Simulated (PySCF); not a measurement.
Gas-phase reaction: 2 TaOF₃ + N₂ + 4 F → 2 TaF₅ + 2 NO

Computed with PySCF and rigid-rotor harmonic-oscillator thermochemistry at 1 bar. † marks an energy on the PBE0/def2-TZVP geometry and frequencies. CCSD(T) freezes the core. Open shells (unrestricted): F (multiplicity 2, electronic degeneracy 6), NO (multiplicity 2, electronic degeneracy 4); the rest are closed-shell singlets. Spin-orbit splitting is ignored; it lowers the true energy and changes the entropy of F, NO. B3LYP is the form with VWN-RPA correlation. Ta: scalar-relativistic def2 core potential, no spin-orbit coupling. TaOF₃: computed as isolated molecules; such fragments, hydroxides, amides, oligomers or adducts are transient or little studied in the gas. CCSD(T) isn't extrapolated to the basis-set limit; its ΔH°(298 K) is -1002.9 kJ in def2-SVP and -1027.0 kJ in def2-TZVPP. The harmonic model lacks anharmonicity and excited electronic states, which grow with temperature; levels with a mode under 35 cm⁻¹ are left out. Soft modes under 120 cm⁻¹ make the harmonic entropy rough for TaF₅.

ΔH° and ΔS° at 298 K: B3LYP/def2-TZVP† -1064 kJ, -364 J/K; BLYP/def2-TZVP† -1109 kJ, -364 J/K; CCSD(T)/def2-TZVPP† -1027 kJ, -364 J/K; M06-2X/def2-TZVP† -1055 kJ, -364 J/K.

### Question
With the heat capacities included, give log10 K (1 bar) at 800, 1000, 1800, 2000, 2500 K from B3LYP/def2-TZVP†, BLYP/def2-TZVP†, CCSD(T)/def2-TZVPP†, M06-2X/def2-TZVP†.

### Answer
```json
[
 {"T (K)": "800", "B3LYP/def2-TZVP†": "50.3", "BLYP/def2-TZVP†": "53.3", "CCSD(T)/def2-TZVPP†": "47.9", "M06-2X/def2-TZVP†": "49.8"},
 {"T (K)": "1000", "B3LYP/def2-TZVP†": "36.4", "BLYP/def2-TZVP†": "38.8", "CCSD(T)/def2-TZVPP†": "34.5", "M06-2X/def2-TZVP†": "35.9"},
 {"T (K)": "1800", "B3LYP/def2-TZVP†": "11.7", "BLYP/def2-TZVP†": "13.0", "CCSD(T)/def2-TZVPP†": "10.6", "M06-2X/def2-TZVP†": "11.4"},
 {"T (K)": "2000", "B3LYP/def2-TZVP†": "8.6", "BLYP/def2-TZVP†": "9.8", "CCSD(T)/def2-TZVPP†": "7.6", "M06-2X/def2-TZVP†": "8.3"},
 {"T (K)": "2500", "B3LYP/def2-TZVP†": "3.0", "BLYP/def2-TZVP†": "4.0", "CCSD(T)/def2-TZVPP†": "2.3", "M06-2X/def2-TZVP†": "2.8"}
]
```
